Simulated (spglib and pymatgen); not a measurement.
# Ni₂P₂O₇: a form to analyse

The cell below is in an arbitrary setting: basis, origin, orientation and order of atoms are not standard.

```yaml
crystal:
  lattice:
    - [-4.17704, -4.10858, 4.34236]
    - [0.97675, 8.21715, -4.34236]
    - [-2.22355, 4.10858, -4.34236]
  atoms:
    - { symbol: Ni, position: [0.13391, 0.21835, 0.96250] }
    - { symbol: Ni, position: [0.50727, 0.96507, 0.58914] }
    - { symbol: O, position: [0.15822, 0.30927, 0.17833] }
    - { symbol: O, position: [0.65869, 0.50537, 0.97766] }
    - { symbol: O, position: [0.98249, 0.67805, 0.57398] }
    - { symbol: O, position: [0.32059, 0.09171, 0.77582] }
    - { symbol: O, position: [0.96763, 0.12325, 0.66872] }
    - { symbol: O, position: [0.67355, 0.06017, 0.88292] }
    - { symbol: O, position: [0.48296, 0.87415, 0.37331] }
    - { symbol: P, position: [0.00755, 0.99957, 0.64706] }
    - { symbol: P, position: [0.63363, 0.18385, 0.90458] }
```

**Question.** Reduce this cell to its standard setting and name the space group.

**Answer.** Monoclinic, point group 2/m, Pearson symbol mS22; the primitive cell holds 11 atoms. Sites, in one of the equivalent choices of origin:

Space group C2/m (No. 12); a = 6.4006 Å, b = 8.2172 Å, c = 4.4509 Å, α = 90.00°, β = 102.68°, γ = 90.00°

```csv
atom,site,symmetry,x,y,z
Ni,4h,2,0.5000,0.1867,0.5000
P,4i,m,0.2791,0.5000,0.0921
O,2a,2/m,0.0000,0.0000,0.0000
O,4i,m,0.3799,0.0000,0.2176
O,8j,1,0.2700,0.3455,0.2774
```

Structure: Materials Project mp-18819, relaxed with DFT. Worked out with spglib and pymatgen to 0.01 Å.
